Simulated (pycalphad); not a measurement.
# Effect of Sn content in Al-Sn-Zn

CALPHAD calculation (pycalphad, COST 507 light-alloy database (1999)), 1 atm. The data set is of 1999 and partly superseded. Amounts are mole fractions of atoms.

| alloy | liquidus (K) | first solid | solidus (K) | phases at 580 K |
|---|---|---|---|---|
| Al-0.1Sn-3.24Zn (at.%) | 920 | FCC_A1 | 867 | FCC_A1 1.00, LIQUID under 0.01 |
| Al-0.21Sn-3.24Zn (at.%) | 920 | FCC_A1 | 482 | FCC_A1 1.00, LIQUID under 0.01 |
| Al-0.63Sn-3.24Zn (at.%) | 917 | FCC_A1 | 482 | FCC_A1 0.99, LIQUID 0.01 |

FCC_A1 is fcc.
